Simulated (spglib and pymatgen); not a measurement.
**AlTl(SO$_{4}$)$_{2}$ in P321**

Space group P321 (No. 150); a = b = 4.928 Å, c = 8.497 Å, α = β = 90.00°, γ = 120.00°

```tsv
atom	site	symmetry	x	y	z
Al	1a	32.	0.0000	0.0000	0.0000
Tl	1b	32.	0.0000	0.0000	0.5000
S	2d	3..	0.3333	0.6667	0.1967
O	6g	1	0.1185	0.3451	0.1383
O	2d	3..	0.3333	0.6667	0.3687
```

The cell is strained by -2 % along [100]; perpendicular directions and fractional coordinates are kept.

What space group results, and how do the sites split?

Monoclinic, point group 2 (order 2, from 6), Pearson symbol mS24. Sites in one of the equivalent settings:

Space group C2 (No. 5); a = 8.535 Å, b = 4.829 Å, c = 8.497 Å, α = 90.00°, β = 90.00°, γ = 90.00°

| atom | site | symmetry | x | y | z |
|---|---|---|---|---|---|
| Al | 2a | 2 | 0.0000 | 0.0000 | 0.0000 |
| Tl | 2b | 2 | 0.5000 | 0.5000 | 0.5000 |
| S | 4c | 1 | 0.3333 | 0.0000 | 0.1967 |
| O | 4c | 1 | 0.1726 | 0.0541 | 0.1383 |
| O | 4c | 1 | 0.1133 | 0.2318 | 0.8617 |
| O | 4c | 1 | 0.4408 | 0.2141 | 0.1383 |
| O | 4c | 1 | 0.3333 | 0.0000 | 0.3687 |

The structure is the DFT-relaxed one (GGA, GGA+U or r2SCAN) of Materials Project entry mp-1214834. Analysis: spglib and pymatgen, 0.01 Å.
